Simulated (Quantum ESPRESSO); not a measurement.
**Habitual settings against a tight run: LiMg (P1, 4 atoms in the cell)**

Self-consistent single point.

```xyz
4
Lattice="5.4394 -1.6877 0.0000 5.4394 1.6877 0.0000 -2.1930 0.0000 4.3813" Properties=species:S:1:pos:R:3 pbc="T T T"
Li     2.6188     0.0462     2.6838
Li     6.0247    -0.0016     1.6971
Mg    -0.6283     0.0012     3.7629
Mg     9.3565    -0.0459     0.6188
```

Method of the run: LDA (PZ), GBRV 1.5 ultrasoft (LDA) pseudopotentials (plane waves; Quantum ESPRESSO).

Base settings: ecutwfc = 40 Ry; ecutrho = 200 Ry; occupations = smearing; smearing = methfessel-paxton; degauss = 0.019992 Ry; potentials = {Li: li_lda_v1.4.uspp.F.UPF, Mg: mg_lda_v1.4.uspp.F.UPF}; K_POINTS = automatic 7 7 5 0 0 0; conv_thr = 1e-09 Ry; mixing_beta = 0.7.

Tight run (finer mesh or higher cutoff; not a proven limit): ecutwfc: 40 Ry → 56 Ry; ecutrho: 200 Ry → 280 Ry; conv_thr: 1e-09 Ry → 7.3e-11 Ry; K_POINTS: automatic 7 7 5 0 0 0 → automatic 10 10 7 0 0 0. It gave Fermi level (on the code's own zero) 3.41 eV; pressure -1.38 GPa; largest force (vector length) 0.190 eV/Å.

Quick runs, as changes from the base:
- A: the base itself
- B: ecutwfc: 40 Ry → 20 Ry; ecutrho: 200 Ry → 100 Ry; K_POINTS: automatic 7 7 5 0 0 0 → automatic 8 8 8 1 1 1
- C: ecutwfc: 40 Ry → 50 Ry; ecutrho: 200 Ry → 400 Ry; conv_thr: 1e-09 Ry → 7.3e-06 Ry; pseudopotentials: {Li: li_lda_v1.4.uspp.F.UPF, Mg: mg_lda_v1.4.uspp.F.UPF} → {Li: li_pbe_v1.4.uspp.F.UPF, Mg: mg_pbe_v1.4.uspp.F.UPF}; K_POINTS: automatic 7 7 5 0 0 0 → automatic 4 4 4 1 1 1; input_dft: default → pbesol [PBEsol]
- D: ecutrho: 200 Ry → 320 Ry; smearing: methfessel-paxton → marzari-vanderbilt; pseudopotentials: {Li: li_lda_v1.4.uspp.F.UPF, Mg: mg_lda_v1.4.uspp.F.UPF} → {Li: li_pbe_v1.4.uspp.F.UPF, Mg: mg_pbe_v1.4.uspp.F.UPF}; K_POINTS: automatic 7 7 5 0 0 0 → automatic 6 6 6 0 0 0; input_dft: default → pbesol [PBEsol]
- E: ecutwfc: 40 Ry → 30 Ry; ecutrho: 200 Ry → 240 Ry; conv_thr: 1e-09 Ry → 7.3e-06 Ry; pseudopotentials: {Li: li_lda_v1.4.uspp.F.UPF, Mg: mg_lda_v1.4.uspp.F.UPF} → {Li: li_pbe_v1.4.uspp.F.UPF, Mg: mg_pbe_v1.4.uspp.F.UPF}; K_POINTS: automatic 7 7 5 0 0 0 → automatic 6 6 6 0 0 0; input_dft: default → pbesol [PBEsol]
- F: ecutwfc: 40 Ry → 20 Ry; ecutrho: 200 Ry → 100 Ry; K_POINTS: automatic 7 7 5 0 0 0 → automatic 2 2 2 0 0 0

Energies are extrapolated to zero smearing width, which holds to low order in the width alone (under cold and Methfessel-Paxton smearing the free energy itself is taken).

Dashes: energy of C, D, E, another energy zero; time of F, under 30 s.

† marks runs with another functional, U, potentials or spin treatment: their distance from the tight run is not a convergence error alone.

The count of work is k-points × plane waves × bands × iterations; it is no time. Core times come from one kind of shared machine and are given to one figure; runs under 30 s give none.

The starting cell comes from a database of computed structures (which also holds hypothetical and non-ambient phases and stackings), without a prior relaxation at this level. Its atoms were displaced at random from the sites of space group no. 12.

| run | energy less tight (meV/atom) | pressure less tight (GPa) | largest miss in a force vector (eV/Å) | count of work / tight | core time / tight (rough) |
|---|---|---|---|---|---|
| A | 1.2 | 0.03 | 0.010 | 0.17 | 0.2 |
| B | 3433.3 | -124.93 | 0.019 | 0.13 | 0.09 |
| C† | – | 1.14 | 0.047 | 0.042 | 0.06 |
| D† | – | 1.45 | 0.034 | 0.16 | 0.2 |
| E† | – | -3.60 | 0.031 | 0.068 | 0.1 |
| F | 3628.8 | -128.01 | 0.118 | 0.0040 | – |

Among the runs at the tight run's level, the energy misses run from 1.2 to 3628.8 meV/atom.
